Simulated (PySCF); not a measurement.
Gas-phase reaction: H3SiSiCl3 + SiCl = 3 SiH + 4 Cl

Computed with PySCF and rigid-rotor harmonic-oscillator thermochemistry at 1 bar. † marks an energy on the PBE0/def2-TZVP geometry and frequencies; other levels use their own. 6-31G* has spherical d functions here. Open shells (unrestricted): SiCl (multiplicity 2, electronic degeneracy 4), SiH (multiplicity 2, electronic degeneracy 4), Cl (multiplicity 2, electronic degeneracy 6); the rest are closed-shell singlets. Spin-orbit splitting is ignored; it lowers the true energy and changes the entropy of SiCl, SiH, Cl. B3LYP is the form with VWN-RPA correlation. H3SiSiCl3: computed as isolated molecules; such fragments, hydroxides, amides, oligomers or adducts are transient or little studied in the gas. The harmonic model lacks anharmonicity and excited electronic states, which grow with temperature; levels with a mode under 35 cm⁻¹ are left out. Internal rotation in H3SiSiCl3 is treated as a harmonic vibration of one conformer, which makes the entropy rough.

ΔH° and ΔS° at 298 K: B3LYP/6-31G* 1755 kJ, 654 J/K; B3LYP/def2-TZVP† 1807 kJ, 653 J/K; BLYP/def2-TZVP† 1778 kJ, 653 J/K; HF/def2-TZVP† 1447 kJ, 653 J/K.

Task: With the heat capacities included, give log10 K (1 bar) at 500, 600, 1800, 2000, 2500 K from B3LYP/6-31G*, B3LYP/def2-TZVP†, BLYP/def2-TZVP†, HF/def2-TZVP†.

Result: 
| T (K) | B3LYP/6-31G* | B3LYP/def2-TZVP† | BLYP/def2-TZVP† | HF/def2-TZVP† |
|---|---|---|---|---|
| 500 | -149.1 | -154.6 | -151.6 | -117.0 |
| 600 | -118.5 | -123.1 | -120.6 | -91.8 |
| 1800 | -17.0 | -18.5 | -17.7 | -8.1 |
| 2000 | -11.9 | -13.4 | -12.6 | -4.0 |
| 2500 | -2.9 | -4.1 | -3.5 | 3.4 |
